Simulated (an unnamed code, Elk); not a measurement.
# Zn2SnS4: X-ray structure factors from the self-consistent density

Structure refinements treat a crystal as free atoms side by side. For a made-up structure of Zn2SnS4 (cell and positions from a PBE relaxation) the runs below show what the calculated density changes in F(hkl).

Main program and level: Elk 11.2.3 (patched build); DFT, PBE, all-electron APW+lo, Dirac cores, scalar-relativistic bands, static density, no spin.

The structure was built from a prototype and need not be the compound's stable phase.

## Step 1: Set-up

Symmetry: I-4, No. 82, tetragonal system. The conventional cell has a = 5.431 Å, b = 5.431 Å, c = 10.982 Å, α = 90.00°, β = 90.00°, γ = 90.00°. Nearest to Sn lie 4 S at 2.44 Å. Nearest to Zn lie 4 S at 2.36 Å. Nearest to Zn lie 4 S at 2.37 Å. Nearest to S lie 2 Zn at 2.36 to 2.37 Å and 1 Sn at 2.44 Å. Farther neighbours and most contacts between anions are not listed.

## Step 2: Ground state and structure factors

An all-electron density is needed, since X-rays see the cores too. Task 0 finds the density and task 195 Fourier-transforms it; tshift is off so that phases refer to the origin typed.

Input file elk.in:

```
tasks
  0
  195

xctype
  20

spinpol
  .false.

rgkmax
  7.0

gmaxvr
  14.0

lmaxo
  7

lmaxapw
  8

swidth
  0.002

tshift
  .false.

ramdisk
  .false.

hmaxvr
  5.5

maxscl
  120

epspot
  1e-06

sppath
  './'

avec
  -5.13132874682 5.13132874682 10.37672943031
  5.13132874682 -5.13132874682 10.37672943031
  5.13132874682 5.13132874682 -10.37672943031

atoms
  3
  'Sn.in'
  1
  0.7500000000 0.2500000000 0.5000000000   0.000000 0.000000 0.000000
  'Zn.in'
  2
  0.5000000000 0.5000000000 -0.0000000000   0.000000 0.000000 0.000000
  0.2500000000 0.7500000000 0.5000000000   0.000000 0.000000 0.000000
  'S.in'
  4
  0.6334140978 0.1193588065 -0.0111786474   0.000000 0.000000 0.000000
  0.1305374539 0.6445927452 1.0111786474   0.000000 0.000000 0.000000
  0.3554072548 0.3665859022 0.4859447087   0.000000 0.000000 0.000000
  0.8806411935 0.8694625461 0.5140552913   0.000000 0.000000 0.000000

ngridk
  6 6 6
```

Started as:

```
$ OMP_NUM_THREADS=4 elk
```

Numbers of over 12 decimals in the logs are rounded to 6 here.

The log of the run:

```text
┌─────────────────────────┐
│ Elk code version 11.2.3 │
└─────────────────────────┘

All units are atomic (Hartree, Bohr, etc.)

┌─────────────────────────────────────────────────┐
│ Ground-state run starting from atomic densities │
└─────────────────────────────────────────────────┘

Lattice vectors :
  -5.131328747       5.131328747       10.37672943
   5.131328747      -5.131328747       10.37672943
   5.131328747       5.131328747      -10.37672943

Reciprocal lattice vectors :
 -0.5861067605E-17  0.6122376501      0.3027536446
  0.6122376501     -0.5861067605E-17  0.3027536446
  0.6122376501      0.6122376501      0.6730087580E-17

Unit cell volume      :    1092.899338
Brillouin zone volume :   0.2269652885

Muffin-tin inner radius fraction :   0.1000000000E-01

Nuclei treated as point charges

Species : 1 (Sn)
 parameters loaded from : Sn.in
 name : tin
 nuclear charge    :   -50.00000000
 electronic charge :    50.00000000
 atomic mass :    216395.0922
 muffin-tin radius :    2.471215745
 number of radial points in muffin-tin :   1193
 inner part over the whole radius :   0.9926295877E-02
 number on inner part of muffin-tin    :    849
 approximate nuclear radius :   0.8828114845E-04
 number of mesh points to nuclear radius :    429
 atomic positions (lattice), magnetic fields (Cartesian) :
  1 :   0.75000000  0.25000000  0.50000000    0.00000000  0.00000000  0.00000000

Species : 2 (Zn)
 parameters loaded from : Zn.in
 name : zinc
 nuclear charge    :   -30.00000000
 electronic charge :    30.00000000
 atomic mass :    119233.3130
 muffin-tin radius :    2.358520827
 number of radial points in muffin-tin :    993
 inner part over the whole radius :   0.9894486851E-02
 number on inner part of muffin-tin    :    701
 approximate nuclear radius :   0.7484757725E-04
 number of mesh points to nuclear radius :    338
 atomic positions (lattice), magnetic fields (Cartesian) :
  1 :   0.50000000  0.50000000  0.00000000    0.00000000  0.00000000  0.00000000
  2 :   0.25000000  0.75000000  0.50000000    0.00000000  0.00000000  0.00000000

Species : 3 (S)
 parameters loaded from : S.in
 name : sulphur
 nuclear charge    :   -16.00000000
 electronic charge :    16.00000000
 atomic mass :    58450.91931
 muffin-tin radius :    2.054889482
 number of radial points in muffin-tin :    793
 inner part over the whole radius :   0.9904044578E-02
 number on inner part of muffin-tin    :    553
 approximate nuclear radius :   0.6195814986E-04
 number of mesh points to nuclear radius :    252
 atomic positions (lattice), magnetic fields (Cartesian) :
  1 :   0.63341410  0.11935881  0.98882135    0.00000000  0.00000000  0.00000000
  2 :   0.13053745  0.64459275  0.01117865    0.00000000  0.00000000  0.00000000
  3 :   0.35540725  0.36658590  0.48594471    0.00000000  0.00000000  0.00000000
  4 :   0.88064119  0.86946255  0.51405529    0.00000000  0.00000000  0.00000000

Total number of atoms per unit cell :    7
Total muffin-tin volume :    318.5083316
 ratio of muffin-tin to unit cell volume :   0.2914342800

Spin treatment :
 spin-unpolarised

Number of Bravais lattice symmetries :   16
Number of crystal symmetries         :    4
Crystal has no inversion symmetry
Complex Hermitian eigensolver will be used

k-point grid :      6     6     6
k-point offset :    0.000000000       0.000000000       0.000000000
k-point set is reduced with full crystal symmetry group
Total number of k-points :       58

Muffin-tin radius times maximum |G+k| :    7.000000000
 using average radius
Maximum |G+k| for APW functions       :    3.180204264
Maximum (1/2)|G+k|²                   :    5.056849580
Maximum |G| for potential and density :    14.00000000
Constant for pseudocharge density :    9
 order of it for each species :   16  16  16
 order of it for pair densities of each species (exact exchange by exxq0 0: 17) :   12  11   8
Radial integration step length :    1

G-vector grid sizes :     60    60    60
Number of G-vectors :    50611

[...]
Density of states at Fermi energy :   0.7529954902E-06
 (states/Hartree/unit cell)

Estimated indirect band gap :   0.6916127874E-01
 from k-point 1 to k-point 1
Estimated direct band gap   :   0.6916127874E-01
 at k-point 1

Charges :
 core                        :    94.00000000
 valence                     :    80.00000000
 interstitial                :    12.00994804
 muffin-tins (core leakage)
  species : 1 (Sn)
[...]
species : 2 (Zn)
[...]
species : 3 (S)
[...]
total in muffin-tins        :    161.9900520
 total calculated charge     :    173.9979694
 total charge                :    174.0000000
 error                       :   0.2030608774E-02

RMS change in Kohn-Sham potential (target) :   0.3407409906     (  0.1000000000E-05)
Absolute change in total energy (target)   :   0.4797909680     (  0.1000000000E-03)

[... loops 3 to 14 left out ...]

┌──────────────────┐
│ Loop number : 15 │
└──────────────────┘

Energies :
 Fermi                       :     0.134024
 sum of occupied eigenvalues :     -6692.7552692776
 electron kinetic            :      11766.770367110
 core electron kinetic       :      11049.839592877
 Coulomb                     :     -22723.727326988
 Coulomb potential           :     -17924.772927003
 nuclear-nuclear             :     -1197.3189512114
 electron-nuclear            :     -25150.839625156
 Hartree                     :      3624.4312493788
 Madelung                    :     -13761.340863487
 xc potential                :     -534.75270938485
 exchange                    :     -403.17911999280
 correlation                 :     -8.103499
 electron entropic           :    -0.37205838973127E-08
 total energy                :     -11368.239579348

Density of states at Fermi energy :   0.6359227405E-04
 (states/Hartree/unit cell)

Estimated indirect band gap :   0.5138764117E-01
 from k-point 1 to k-point 1
Estimated direct band gap   :   0.5138764117E-01
 at k-point 1

Charges :
 core                        :    94.00000000
 valence                     :    80.00000000
 interstitial                :    12.15298470
 muffin-tins (core leakage)
  species : 1 (Sn)
[...]
species : 2 (Zn)
[...]
species : 3 (S)
[...]
total in muffin-tins        :    161.8470153
 total calculated charge     :    173.9980335
 total charge                :    174.0000000
 error                       :   0.1966537885E-02

RMS change in Kohn-Sham potential (target) :   0.3811085861E-06 (  0.1000000000E-05)
Absolute change in total energy (target)   :   0.4601611727E-04 (  0.1000000000E-03)

Convergence targets achieved

┌──────────────────┐
│ Loop number : 16 │
└──────────────────┘

Energies :
 Fermi                       :     0.134024
 sum of occupied eigenvalues :     -6692.7552812483
 electron kinetic            :      11766.770353690
 core electron kinetic       :      11049.839590521
 Coulomb                     :     -22723.727327518
 Coulomb potential           :     -17924.772931787
 nuclear-nuclear             :     -1197.3189512114
 electron-nuclear            :     -25150.839620421
 Hartree                     :      3624.4312441149
 Madelung                    :     -13761.340861625
 xc potential                :     -534.75270315176
 exchange                    :     -403.17911948188
 correlation                 :     -8.103500
 electron entropic           :    -0.37206858859271E-08
 total energy                :     -11368.239592819

Density of states at Fermi energy :   0.6359414827E-04
 (states/Hartree/unit cell)

Estimated indirect band gap :   0.5138752238E-01
 from k-point 1 to k-point 1
Estimated direct band gap   :   0.5138752238E-01
 at k-point 1

Charges :
 core                        :    94.00000000
 valence                     :    80.00000000
 interstitial                :    12.15298386
 muffin-tins (core leakage)
  species : 1 (Sn)
[...]
species : 2 (Zn)
[...]
species : 3 (S)
[...]
atom 2                    :    14.07238250     (  0.1839614915E-03)
   atom 3                    :    14.07238250     (  0.1839614915E-03)
   atom 4                    :    14.07238250     (  0.1839614915E-03)
 total in muffin-tins        :    161.8470161
 total calculated charge     :    173.9980335
 total charge                :    174.0000000
 error                       :   0.1966538838E-02

┌──────────────────────────────┐
│ Self-consistent loop stopped │
└──────────────────────────────┘

Warning : core states of species 1 leak from the muffin-tin :   0.1431752262E-03

Warning : core states of species 2 leak from the muffin-tin :   0.1043150662E-03

Warning : core states of species 3 leak from the muffin-tin :   0.1839614915E-03

Wrote STATE.OUT
```

Run time: 2.6 min. Hardware: 4 threads of Arm Neoverse V2, shared host; peak memory 0.32 GiB; 9 min of CPU time.

SFACRHO.OUT:

```text

h k l indices transformed by vhmat matrix:
   1.000000000       0.000000000       0.000000000    
   0.000000000       1.000000000       0.000000000    
   0.000000000       0.000000000       1.000000000    

      h      k      l  multipl.   |H|            Re(F)            Im(F)           |F|

      0      0      0      1   0.0000000       174.00000     -0.28970359E-16   174.00000    
      1      1     -1      2  0.60550729      -41.712695      0.13271147E-13   41.712695    
     -1      0      1      4  0.68300418      -25.880027      -16.997801       30.962898    
     -1      0      0      4  0.68300418      -25.880027       16.997801       30.962898    
      1     -1      0      4  0.86583479      -44.225565      0.31637466E-13   44.225565    
      2      0     -1      4   1.0565552       94.184748       49.663216       106.47630    
     -2      0      1      4   1.0565552       94.184748      -49.663216       106.47630    
     -2     -1      2      4   1.0953414      -26.688155       18.179391       32.291607    
      2      1     -2      4   1.0953414      -26.688155      -18.179391       32.291607    
     -2     -2      2      2   1.2110146       44.725615      0.81522760E-13   44.725615    
      1     -1     -1      4   1.2244753       44.348426     -0.24646416E-13   44.348426    
      0      2     -2      4   1.3660084      -43.780655      0.23665857       43.781295    
     -2      0      0      4   1.3660084      -43.780655     -0.23665857       43.781295    
      1      0     -2      4   1.4020822      -23.000646      -19.452662       30.123675    
      0     -1     -1      4   1.4020822      -23.000646       19.452662       30.123675    
     -1      2      0      4   1.4020822      -27.280113      -14.445840       30.868866    
      1      0      1      4   1.4020822      -27.280113       14.445840       30.868866    
     -1     -3      2      4   1.4886995      -38.979052      -7.1649749       39.632100
```

Elk indexes on the primitive cell of elk.in and gives |H| = 4π sin θ/λ in inverse bohr. Below, one row stands for each form hkl of the conventional cell (m members, Friedel mates merged), F is for one primitive cell and the density is static (no thermal factor). Free-atom factors are Waasmaier and Kirfel's, and R is Σm||F|−|F'||/Σm|F|.

```
hkl  m  sin θ/λ (Å⁻¹)  abs F, DFT  neutral atoms   diff.  abs of complex diff.
002  2          0.091      41.713         41.822  -0.109                 0.109
101  8          0.103      30.963         31.083  -0.120                 0.129
110  4          0.130      44.226         44.489  -0.263                 0.263
112  8          0.159     106.476        106.247  +0.229                 0.809
103  8          0.165      32.292         32.450  -0.158                 0.184
004  2          0.182      44.726         45.510  -0.784                 0.784
200  4          0.184      44.348         45.055  -0.707                 0.707
202  8          0.205      43.781         43.804  -0.023                 0.041
211  8          0.211      30.124         30.126  -0.003                 0.090
121  8          0.211      30.869         30.992  -0.123                 0.321
114  8          0.224      39.632         39.633  -0.001                 0.144
105  8          0.246      28.867         28.856  +0.010                 0.254
213  8          0.247      25.685         25.749  -0.063                 0.280
123  8          0.247      25.884         25.922  -0.038                 0.235
204  8          0.259     119.037        119.454  -0.417                 0.417
220  4          0.260     119.061        119.512  -0.451                 0.451
006  2          0.273      45.952         46.061  -0.110                 0.110
222  8          0.276      32.760         32.795  -0.035                 0.035
```

## Step 3: The highest occupied states alone

An energy window below the Fermi level keeps the highest occupied states, to see at which angles they scatter; shallow core shells can lie inside it and anion s states outside. No new self-consistency is needed.

elk.in: that of step 2 with these lines changed.

```diff
@@ -1,3 +1,2 @@
 tasks
-  0
   195
@@ -40,2 +39,5 @@
 
+wsfac
+  -0.417220 0.434020
+
 sppath
```

Started as:

```
$ OMP_NUM_THREADS=4 elk
```

The log of the run:

```text
┌─────────────────────────────────┐
│ Elk code version 11.2.3 started │
└─────────────────────────────────┘

Info(readinput): the functional depends on the density's gradient
 muffin-tin radial points multiplied by    2.00000
 (not where nrmtscf is given)

┌────────────────────┐
│ Current task : 195 │
└────────────────────┘
Info(checkmt): changed muffin-tin radius of species 1 (Sn) from   2.6000 to   2.4712
Info(checkmt): changed muffin-tin radius of species 2 (Zn) from   2.4000 to   2.3585
Info(checkmt): changed muffin-tin radius of species 3 (S) from   2.2000 to   2.0549

Info(sfacrho): density structure factors written to SFACRHO.OUT

 Energy window :  -0.4172200000      0.4340200000

┌──────────────────┐
│ Elk code stopped │
└──────────────────┘
```

Run time: 20 s. Hardware: 4 threads; peak memory 0.24 GiB.

States within 15 eV below the Fermi level hold 52.00 electrons; any levels below the window count with the cores. Their amplitudes can exceed the total, where window and core parts have opposite phase:

```
hkl  sin θ/λ (Å⁻¹)  abs F, window  abs F, all
002          0.091          0.599      41.713
101          0.103         12.894      30.963
110          0.130          1.043      44.226
112          0.159         21.280     106.476
103          0.165         11.483      32.292
004          0.182          7.645      44.726
200          0.184          7.710      44.348
202          0.205          0.741      43.781
211          0.211          9.844      30.124
121          0.211         10.551      30.869
```

## Step 4: Another functional

The difference from free atoms is small, so it is set against the change that LDA (Perdew-Wang) makes.

elk.in: that of step 3 with these lines changed.

```diff
@@ -1,2 +1,3 @@
 tasks
+  0
   195
@@ -4,3 +5,3 @@
 xctype
-  20
+  3
 
@@ -39,5 +40,2 @@
 
-wsfac
-  -0.417220 0.434020
-
 sppath
```

Started as:

```
$ OMP_NUM_THREADS=4 elk
```

The log of the run:

```text
┌─────────────────────────┐
│ Elk code version 11.2.3 │
└─────────────────────────┘

All units are atomic (Hartree, Bohr, etc.)

┌─────────────────────────────────────────────────┐
│ Ground-state run starting from atomic densities │
└─────────────────────────────────────────────────┘

Lattice vectors :
  -5.131328747       5.131328747       10.37672943
   5.131328747      -5.131328747       10.37672943
   5.131328747       5.131328747      -10.37672943

Reciprocal lattice vectors :
 -0.5861067605E-17  0.6122376501      0.3027536446
[...]
atom 4                    :    14.04549676     (  0.1791893569E-03)
 total in muffin-tins        :    161.8152721
 total calculated charge     :    173.9980509
 total charge                :    174.0000000
 error                       :   0.1949087664E-02

┌──────────────────────────────┐
│ Self-consistent loop stopped │
└──────────────────────────────┘

Warning : core states of species 1 leak from the muffin-tin :   0.1415770287E-03

Warning : core states of species 2 leak from the muffin-tin :   0.1055941895E-03

Warning : core states of species 3 leak from the muffin-tin :   0.1791893569E-03

Wrote STATE.OUT
[key lines of the parts left out:]
total energy                :     -11352.802105862
```

It took 2.1 min on 4 threads; peak memory 0.25 GiB; 7.7 min of CPU time.

Against the first run R = 0.05 %; the largest change is -0.101 at 224.

## Step 5: Basis size

The basis and the expansions that go with it are enlarged, to see whether the differences are converged.

elk.in: that of step 4 with these lines changed.

```diff
@@ -5,3 +5,3 @@
 xctype
-  3
+  20
 
@@ -11,12 +11,12 @@
 rgkmax
-  7.0
+  8.5
 
 gmaxvr
-  14.0
+  18.0
 
 lmaxo
-  7
+  9
 
 lmaxapw
-  8
+  10
```

Started as:

```
$ OMP_NUM_THREADS=4 elk
```

The log of the run:

```text
┌─────────────────────────┐
│ Elk code version 11.2.3 │
└─────────────────────────┘

All units are atomic (Hartree, Bohr, etc.)

┌─────────────────────────────────────────────────┐
│ Ground-state run starting from atomic densities │
└─────────────────────────────────────────────────┘

Lattice vectors :
  -5.131328747       5.131328747       10.37672943
   5.131328747      -5.131328747       10.37672943
   5.131328747       5.131328747      -10.37672943

Reciprocal lattice vectors :
 -0.5861067605E-17  0.6122376501      0.3027536446
[...]
atom 4                    :    14.07632130     (  0.1841170297E-03)
 total in muffin-tins        :    161.8729849
 total calculated charge     :    173.9987125
 total charge                :    174.0000000
 error                       :   0.1287460969E-02

┌──────────────────────────────┐
│ Self-consistent loop stopped │
└──────────────────────────────┘

Warning : core states of species 1 leak from the muffin-tin :   0.1431403210E-03

Warning : core states of species 2 leak from the muffin-tin :   0.1043194023E-03

Warning : core states of species 3 leak from the muffin-tin :   0.1841170297E-03

Wrote STATE.OUT
[key lines of the parts left out:]
total energy                :     -11368.254475887
```

Elapsed: 9.8 min, on 4 threads; peak memory 0.61 GiB; 36 min of CPU time.

Against the first run R = 0.01 %; the largest change is -0.012 at 336.

## Step 6: Settings against the effect

```
                              run  R against the first run (%)  R against neutral atoms, low angle (%)  wall time
                    PBE, rgkmax 7                         0.00                                    0.31    2.6 min
                LDA (Perdew-Wang)                         0.05                                    0.31    2.1 min
rgkmax 8.5 with larger expansions                         0.01                                    0.31    9.8 min
```

## Step 7: Outcome

| Property | Result |
| --- | --- |
| R against neutral atoms, sin θ/λ < 0.3 Å⁻¹ | 0.31 % |
| R against neutral atoms, 0.3 to 0.59 Å⁻¹ | 0.15 % |

Independent neutral atoms miss the calculated amplitudes by R = 0.31 % below 0.3 Å⁻¹ and 0.15 % from there to 0.59 Å⁻¹; by shells, 0.44 % below 0.15 Å⁻¹ (3 forms), 0.30 % 0.15 to 0.3 (18 forms), 0.24 % 0.3 to 0.45 (45 forms), 0.09 % above 0.45 (83 forms). Bonding, aspherical density and the tables' own atoms all enter these figures, and the runs don't part them. The largest change of an amplitude is -0.78 electrons, at 004. R counts amplitudes alone; phases shift too. The window's part falls from 52.0 electrons at the origin to at most 5.84 between 0.45 and 0.59 Å⁻¹, where compact states inside the window still scatter. Below 0.3 Å⁻¹ the changes that finished (LDA (Perdew-Wang) and rgkmax 8.5 with larger expansions) move F by R = 0.04 % at most, against the 0.31 % that separates it from free atoms. The k-mesh has no finished test. Part of the difference isn't bonding: the tables are fits to free atoms and ions calculated by other methods than this functional. Thermal motion, anomalous dispersion and extinction are left out.

[Logs are printed without paths, hosts, clocks, repeated set-up lines and the standing remarks that a program may print on its own settings, such as how far it seeks lower states.]

[Hosts, paths, dates, database ids (printed as entryN), source tags and the programs' standing remarks are cut or masked in the printed files.]
